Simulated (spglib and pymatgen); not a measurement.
# Rb2Hg2PdCl8: a form to analyse

```
CELL_PARAMETERS angstrom
      5.88212    -3.52644     0.00000
      5.88212     3.52644     0.00000
     -3.35235     0.00000     9.72193
ATOMIC_POSITIONS crystal
  Rb 0.60903 0.60903 0.83692
  Rb 0.39097 0.39097 0.16308
  Hg 0.13241 0.13241 0.39452
  Hg 0.86759 0.86759 0.60548
  Pd 0.00000 0.00000 0.00000
  Cl 0.92082 0.92082 0.31222
  Cl 0.07918 0.07918 0.68778
  Cl 0.35915 0.89409 0.13277
  Cl 0.64085 0.10591 0.86723
  Cl 0.10591 0.64085 0.86723
  Cl 0.89409 0.35915 0.13277
  Cl 0.34269 0.34269 0.49586
  Cl 0.65731 0.65731 0.50414
```

**Question.** Give the reciprocal lattice vectors (with 2π) and the volume of the Brillouin zone.

**Answer.** rows in 1/Å:
```
 0.5341  -0.8909   0.1842
 0.5341   0.8909   0.1842
 0.0000   0.0000   0.6463
```

Zone volume 0.6150 Å⁻³.

**Question.** Reduce the Γ-centred 8×8×5 Monkhorst–Pack mesh by symmetry and time reversal: how many points are left?

**Answer.** 93 of 320.

Coordinates from mp-568252 of the Materials Project (computed, not measured). Analysis: spglib and pymatgen, 0.01 Å.
